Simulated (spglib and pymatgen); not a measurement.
Space group Cc (No. 9); a = 5.3975 Å, b = 5.4033 Å, c = 7.3812 Å, α = 90.00°, β = 102.16°, γ = 90.00°

| atom | site | symmetry | x | y | z |
|---|---|---|---|---|---|
| Pr | 4a | 1 | 0.4416 | 0.0743 | 0.3079 |
| Co | 4a | 1 | 0.4989 | 0.4289 | 0.0010 |
| C | 4a | 1 | 0.2714 | 0.6800 | 0.0796 |
| C | 4a | 1 | 0.4241 | 0.5758 | 0.2326 |

Q: How many optical modes are there at Γ, of which symmetry, and which show in IR and Raman spectra?

A: Point group m, 8 atoms in the primitive cell, 24 modes. Γ = 12A' + 12A''. Acoustic: 2A' + A''. IR active: 10A' + 11A''. Raman active: 10A' + 11A''. Silent: none. (Labels as in phonopy's character tables, standard setting.)

Structure: Materials Project mp-567341, relaxed with DFT. By spglib and pymatgen, symprec 0.01 Å.
